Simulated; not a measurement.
# Input and output of a self-consistent single point for Li₂CdSiS₄ (P1, 8 atoms in the cell) (unnamed code)

Level of theory: revPBE, default PAW files made with PBE (plane waves; the unnamed code).

The input file:

Input for the unnamed code:
```yaml
# Li2CdSiS4
crystal:
  lattice:
    - [-2.706328, 2.706328, 5.421134]
    - [2.706328, -2.706328, 5.421134]
    - [2.706328, 2.706328, -5.421134]
  atoms:
    - { symbol: Li, position: [0.004458, 0.003975, 0.005902] }
    - { symbol: Li, position: [0.750859, 0.254319, 0.507698] }
    - { symbol: Cd, position: [0.259026, 0.748630, 0.502481] }
    - { symbol: Si, position: [0.497309, 0.491235, -0.012850] }
    - { symbol: S, position: [0.633043, 0.628421, 0.519258] }
    - { symbol: S, position: [0.109260, 0.116759, 0.486499] }
    - { symbol: S, position: [0.370801, 0.886124, 0.001519] }
    - { symbol: S, position: [0.875243, 0.370538, 0.989494] }
kpoints:
  mp_grid: { grid: [6, 6, 7] }
hamiltonian:
  xc: revpbe
  pseudopotentials: { kind: paw }
scf:
  occupations: { method: cold, width: 0.272 }
output:
  forces: true
  eigenvalues: true
  stress: true
```

Output (repeated stretches shortened):

```
WARN basis.ecutwfc = 420 eV, the default
WARN dft: RAYON_NUM_THREADS=1 ignored (pool sized by the plan → 1); use --threads N
Pseudopotentials: kind: paw
Pseudopotential: Li, paw, valence charge 3
Pseudopotential: Cd, paw, valence charge 20
Pseudopotential: Si, paw, valence charge 4
Pseudopotential: S, paw, valence charge 6
Crystal: 8 atoms, lattice volume = 158.822 Å³
Basis set: ecut = 420 eV, 3075 PW (Γ), exchange–correlation on 90×90×90 points (8 copies of the dense FFT grid, shifted against one another)
Bands: 35, of which v1, the nominal top of the filled ones, is band 27 counted from 1 (26 counted from 0)
Symmetry: 1 space group operations
Space group: P1 (ITA 1), of the structure as read, at distance tolerance 5.4e-5 Å
k-points: 128 of 252 (time reversal used)
PAW frozen core: Cd, regenerated for the run's functional, and the local potential with it
PAW frozen core: Si, regenerated for the run's functional, and the local potential with it
PAW frozen core: S, regenerated for the run's functional, and the local potential with it
Initial density: superposition of atomic densities (neutral atoms: chi_scale 0, normalization atom), corrected by the library's trained network
Initial wavefunctions: pseudopotential atomic-orbital guess
Eigensolver: davidson
Functional: x = revpbe(κ = 1.245, μ = 0.2195149727645171), c = pbe(β = 0.06672455060314922)
SCF iter   1: F=—  HF=-12932.488069 eV  |F-HF|=—  |Δ(HF+E_count)|=         —  Δρ=2.72e-3  dr2=1.48e-2  ethr=1.77e-3  ⟨swp⟩=7.3  Hψ=20176  notcnv=0
all-band conjugate gradients solve this SCF's bands
preconditioner: auto → Resta (q_TF=auto, 2.279 Å⁻¹)
SCF iter   2: F=—  HF=-12932.488539 eV  |F-HF|=—  |Δ(HF+E_count)|=   4.72e-4  S|Δr|=   4.79e-6  Δρ=1.13e-3  dr2=1.79e-3  ethr=2.74e-5  ⟨swp⟩=2.7  Hψ=9292  notcnv=0
SCF iter   3: F=—  HF=-12932.488963 eV  |F-HF|=—  |Δ(HF+E_count)|=   4.24e-4  S|Δr|=   7.26e-7  Δρ=5.00e-4  dr2=3.93e-4  ethr=3.31e-6  ⟨swp⟩=2.0  Hψ=7022  notcnv=0
SCF iter   4: F=—  HF=-12932.489197 eV  |F-HF|=—  |Δ(HF+E_count)|=   2.34e-4  S|Δr|=   1.43e-7  Δρ=1.18e-4  dr2=2.61e-5  ethr=7.28e-7  ⟨swp⟩=2.3  Hψ=6500  notcnv=0
SCF iter   5: F=—  HF=-12932.489288 eV  |F-HF|=—  |Δ(HF+E_count)|=   9.08e-5  S|Δr|=   1.04e-7  Δρ=4.16e-5  dr2=3.39e-6  ethr=4.84e-8  ⟨swp⟩=2.0  Hψ=6852  notcnv=0
SCF iter   6: F=—  HF=-12932.489295 eV  |F-HF|=—  |Δ(HF+E_count)|=   6.68e-6  S|Δr|=   8.72e-8  Δρ=1.29e-5  dr2=3.01e-7  ethr=6.28e-9  ⟨swp⟩=2.0  Hψ=6765  notcnv=0
SCF iter   7: F=-12932.489296 eV  HF=-12932.489296 eV  |F-HF|=4.06e-8  |Δ(HF+E_count)|=   1.41e-6  S|Δr|=   1.84e-8  Δρ=2.68e-6  dr2=1.76e-8  ethr=1.85e-10  ⟨swp⟩=10.9  Hψ=21950  notcnv=0
Mixer restart at iter 7: flushing history
SCF iter   8: F=—  HF=-12932.489303 eV  |F-HF|=—  |Δ(HF+E_count)|=         —  Δρ=7.19e-7  dr2=1.14e-9  ethr=3.25e-11  ⟨swp⟩=2.0  Hψ=7021  notcnv=0
SCF iter   9: F=-12932.489303 eV  HF=-12932.489303 eV  |F-HF|=3.71e-10  |Δ(HF+E_count)|=   2.00e-9  S|Δr|=  6.29e-11  Δρ=3.12e-7  dr2=2.46e-10  ethr=2.10e-12  ⟨swp⟩=3.8  Hψ=11563  notcnv=0
SCF 1 converged in 9 iterations: F = -12932.489303 eV  dr2 = 2.46e-10
SCF converged after 9 iterations
Stability not checked (fill_not_monotonic)
Free energy (F): -12932.489303 eV
F+E_penalty+E_count: -12932.489303 eV  (lagrangian_ev)
Harris-Foulkes:  -12932.489303 eV  (|F-HF|=3.71e-10)
Internal energy: -12932.489303 eV  (E = F + TS)
E sigma→0 (E₀):  -12932.489303 eV
Entropy (-TS):   0.000000 eV (0.000 meV/atom)
Fermi energy:    5.742529 eV
Smearing:        width narrowed from 0.2720 eV (input) to 0.2430 eV after iteration 7, whose occupations did not sum to the number of electrons (Fermi level in …
Step filling:    the computed levels leave a gap of 1.6882 eV = 6.9 smearing widths
--- Per-component energies (eV) ---
  E_band       = -721.676745
  E_kinetic    = 1018.559844
  E_local      = -5558.992509  (includes V_loc(G=0)·N_el)
  E_nonlocal   = 101.907338
  E_hartree    = 2474.199453
  E_xc         = -644.514335
  E_vxc        = -647.666926  (∫ρ·V_xc dr)
  E_paw        = -7055.836324  (= ΣΔE_a)
  E_vpaw       = -583.883580  (= ΣTr[D̂ρ^β])
  E_aug_tail   = 0.000053  (compensation charges beyond the density's cutoff)
  E_ewald      = -3267.603318
  E_core_change = -0.209504  (= ΣΔE_core)
  E_smearing   = 0.000000  (= −TS)
  E_closure    = -0.000000  (closes the sum)
  E_count      = -0.000000  (occupations off the electron count; not in F)
  Σ components = -12932.489303   (vs F -12932.489303, Δ=0.00e0)
--- Forces (eV/Å), atoms counted from 1 ---
  atom   1  Li     0.00264115    -0.09373924    -0.04509949
  atom   2  Li    -0.15835795    -0.16819695     0.04347751
  atom   3  Cd     0.13999236    -0.49276485    -0.38655064
  atom   4  Si     0.35829561     0.01685777    -0.05422264
  atom   5  S     -2.75132952    -0.18647518     2.63154796
  atom   6  S      2.25433865     0.52239237     2.28468584
  atom   7  S     -0.53434365     2.38983361    -2.23994503
  atom   8  S      0.68877014    -1.98790376    -2.23389324
  max |Σ_I F_I| component: 6.79e-6 eV/Å
--- Stress (GPa, compression-positive) ---
        4.215079      -0.816900      -1.149343
       -0.816901       4.293514       0.100986
       -1.149343       0.100986       3.398198
  P = ⅓ Tr σ = 3.9689 GPa (39.689 kbar)
  The stress holds the Pulay correction. Without it, at fixed plane waves, as pw.x and ABINIT print it: P = 3.9513 GPa
--- Band table (eV; the first three rows and the last of 128) ---
  k-point 0: bands = ["-96.5594", "-57.6518", "-57.6457", "-57.6183", "-39.2616", "-39.1333", "-7.9967", "-6.8918", "-6.8475", "-6.8130", "-2.7874", "-2.7355", "-2.6770", "-2.6022", "-2.5944", "-1.8395", "1.2472", "1.5534", "1.6905", "1.7331", [...]
  k-point 1: bands = ["-96.5594", "-57.6518", "-57.6457", "-57.6183", "-39.2616", "-39.1333", "-7.9142", "-6.9297", "-6.8893", "-6.8333", "-2.7895", "-2.7540", "-2.6705", "-2.6407", "-2.6009", "-1.7463", "0.9060", "1.4134", "1.7337", "1.9739", [...]
  k-point 2: bands = ["-96.5594", "-57.6518", "-57.6457", "-57.6183", "-39.2616", "-39.1333", "-7.7024", "-7.0529", "-6.9556", "-6.8738", "-2.9009", "-2.7447", "-2.6768", "-2.6418", "-2.6051", "-1.6255", "0.4396", "1.3641", "1.5484", "2.2255", [...]
  k-point 127: bands = ["-96.5594", "-57.6518", "-57.6457", "-57.6183", "-39.2616", "-39.1333", "-7.6009", "-7.3256", "-6.8695", "-6.8443", "-3.2464", "-2.7345", "-2.6811", "-2.6566", "-2.6338", "-1.0490", "0.7365", "1.8877", "2.1030", "2.1276", [...]
```

The run converged in 9 iterations.

The starting cell was generated: these elements placed on a structure prototype, without a prior relaxation; it need not be a known phase or ordering of this composition. Its atoms were displaced at random. With a pressure of about 4 GPa the cell is away from its equilibrium volume at this level. Forces in this geometry exceed 1 eV/Å. The unnamed code's pressure includes its estimate of the finite-basis (Pulay) stress.

Cost on one core of a shared machine: roughly 2 min.
